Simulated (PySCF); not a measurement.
Gas-phase reaction: SnH4 + O ⇌ SnO + 2 H2

Method: PySCF energies plus ideal-gas RRHO corrections (1 bar). † marks an energy on the PBE0/def2-TZVP geometry and frequencies; other levels use their own. MP2 and CCSD(T) freeze the core. Open shells (unrestricted): O (multiplicity 3); the rest are closed-shell singlets. Spin-orbit splitting is ignored; it lowers the true energy and changes the entropy of O. Sn: scalar-relativistic def2 core potential, no spin-orbit coupling. MP2 isn't extrapolated to the basis-set limit. CCSD(T) isn't extrapolated to the basis-set limit. Warning, large T1 diagnostic: SnO (CCSD(T)/def2-SVP†, CCSD(T)/def2-TZVPP†).

| level | ΔH°(298 K), kJ |
|---|---|
| BLYP/def2-TZVP† | ___ |
| CCSD(T)/def2-SVP† | -305 |
| CCSD(T)/def2-TZVPP† | -350 |
| M06-2X/def2-TZVP† | ___ |
| MP2/def2-TZVPP† | ___ |
| PBE/def2-SVP | -389 |
| ωB97M-V/def2-TZVP† | -344 |

Problem. Some entries are withheld; supply them.

Solution. 
- BLYP/def2-TZVP†, ΔH°(298 K), kJ: -445
- M06-2X/def2-TZVP†, ΔH°(298 K), kJ: -363
- MP2/def2-TZVPP†, ΔH°(298 K), kJ: -428
